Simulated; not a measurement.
DFT, PBE, plane waves, the program's default PAW files: ScAlCO, atoms displaced (from the phase in space group 186, mp-1080747) (C2O2Al2Sc2), 8 atoms. Basis and mesh were picked for this test and aren't claimed converged.

```
Property                                                   Result
------------------------------  ---------------------------------
cell                            3.24, 3.24, 10.17 Å; 90, 90, 120°
distance to the nearest atom                       1.72 to 2.12 Å
task                                                           md
k mesh                                                      6×6×2
hamiltonian.xc                                                pbe
kind of files                                                 paw
scf.occupations.method                                fermi_dirac
scf.occupations.width                                     0.05 eV
output.forces                                                true
md.timestep                                                  1 fs
md.n_steps                                                     12
md.ensemble                                                   nve
md.temperature                                              300 K
md.initial_velocities                           maxwell_boltzmann
md.seed                                                         7
binding of workers (--pin)                                    off
k-point pools (--kpoint-pools)                                  1
memory maximum (--max-ram)                                   8GiB
accuracy                                         medium (default)
basis.precision                                    auto (default)
basis.xc_grid                                         2 (default)
scf.mixing.preconditioner                          auto (default)
scf.convergence.dr2_threshold                     8e-09 (default)
scf.lower_state_search                            light (default)
k-points after symmetry                                        40
bands at the start                                             32
electrons                                                      48
plane waves at Γ                                             1845
cutoff (eV)                                                   420
FFT grid                                                 24×24×72
symmetry operations                                             1
```

One run each.

All on 4 threads. Base settings, kept where nothing else is said: scf.eigensolver.kind = auto (default), scf.mixing.algorithm = auto (default) (md.density_extrapolation not set). The settings tried:
- scf.mixing.algorithm = anderson
- the base settings
- scf.mixing.algorithm = broyden
- md.density_extrapolation = transplant
- md.density_extrapolation = none
- md.density_extrapolation = second_order
- scf.eigensolver.kind = davidson

Which settings need the fewest SCF iterations (all cycles of the run, searches included), which the most, and do any fail to converge?

Fewest SCF iterations (all cycles of the run, searches included): md.density_extrapolation = second_order (49). Most among those that reach the base run's result: md.density_extrapolation = none (115). All converged.

```tsv
setting	SCF iterations (all cycles of the run, searches included)	applications of H to a band	end
md.density_extrapolation = second_order	49	167209	converged
the base settings	69	193709	converged
scf.mixing.algorithm = broyden	69	192960	converged
scf.eigensolver.kind = davidson	70	286919	converged
scf.mixing.algorithm = anderson	72	200817	converged
md.density_extrapolation = transplant	80	228798	converged
md.density_extrapolation = none	115	291650	converged
```

An iteration's cost differs between solvers, so these counts don't give the time.

Keys are those of the program.
